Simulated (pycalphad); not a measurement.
Phase fractions of Al-52.58Zr (wt.%)

Source of the numbers: pycalphad with the COST 507 light-alloy database (1999); pressure 1 atm. The database dates from 1999; later assessments differ in places, in temperatures and in the compounds included. Amounts are mole fractions of atoms.

| T (K) | liquid | AL3ZR | fcc |
|---|---|---|---|
| 1910 | 1.000 | - | - |
| 1830 | (withheld) | (withheld) | - |
| 1750 | 0.020 | 0.980 | - |
| 1670 | (withheld) | (withheld) | - |
| 1590 | 0.014 | 0.986 | - |
| 1510 | 0.014 | 0.986 | - |
| 1430 | 0.013 | 0.987 | - |
| 1350 | 0.013 | 0.987 | - |
| 1270 | 0.012 | 0.988 | - |
| 1190 | 0.012 | 0.988 | - |
| 1110 | 0.012 | 0.988 | - |
| 1030 | 0.012 | 0.988 | - |
| 950 | 0.012 | 0.988 | - |
| 870 | - | 0.988 | 0.012 |
| 790 | - | 0.988 | 0.012 |
| 710 | - | 0.988 | 0.012 |
| 630 | - | 0.988 | 0.012 |
| 550 | - | 0.988 | 0.012 |

Question: Complete the blanks.

Answer: 
- 1830, liquid: 0.029
- 1830, AL3ZR: 0.971
- 1670, liquid: 0.016
- 1670, AL3ZR: 0.984

Database names, with the compositions (at.%) that they take in these runs: AL3ZR: Al 75 Zr 25.
